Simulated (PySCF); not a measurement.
Gas-phase reaction: 2 WF6 + HO2 + HF = 2 WF5OH + 3 F

Computed with PySCF and rigid-rotor harmonic-oscillator thermochemistry at 1 bar. † marks an energy on the PBE0/def2-TZVP geometry and frequencies. Open shells (unrestricted): HO2 (multiplicity 2), F (multiplicity 2, electronic degeneracy 6); the rest are closed-shell singlets. Spin-orbit splitting is ignored; it lowers the true energy and changes the entropy of F. B3LYP is the form with VWN-RPA correlation. W: scalar-relativistic def2 core potential, no spin-orbit coupling. WF5OH: computed as isolated molecules; such fragments, hydroxides, amides, oligomers or adducts are transient or little studied in the gas. The harmonic model lacks anharmonicity and excited electronic states, which grow with temperature; levels with a mode under 35 cm⁻¹ are left out. Soft modes under 120 cm⁻¹ make the harmonic entropy rough for WF5OH.

ΔH° and ΔS° at 298 K: B3LYP/def2-TZVP† 589 kJ, 167 J/K; HF/def2-TZVP† 236 kJ, 167 J/K; M06-2X/def2-TZVP† 560 kJ, 167 J/K.

Q: With the heat capacities included, give log10 K (1 bar) at 600, 1000, 1200, 1800, 2500 K from B3LYP/def2-TZVP†, HF/def2-TZVP†, M06-2X/def2-TZVP†.

A: 
```json
[
 {"T (K)": "600", "B3LYP/def2-TZVP†": "-42.3", "HF/def2-TZVP†": "-11.5", "M06-2X/def2-TZVP†": "-39.8"},
 {"T (K)": "1000", "B3LYP/def2-TZVP†": "-21.4", "HF/def2-TZVP†": "-2.9", "M06-2X/def2-TZVP†": "-19.9"},
 {"T (K)": "1200", "B3LYP/def2-TZVP†": "-16.1", "HF/def2-TZVP†": "-0.7", "M06-2X/def2-TZVP†": "-14.8"},
 {"T (K)": "1800", "B3LYP/def2-TZVP†": "-7.2", "HF/def2-TZVP†": "3.1", "M06-2X/def2-TZVP†": "-6.3"},
 {"T (K)": "2500", "B3LYP/def2-TZVP†": "-2.1", "HF/def2-TZVP†": "5.3", "M06-2X/def2-TZVP†": "-1.5"}
]
```
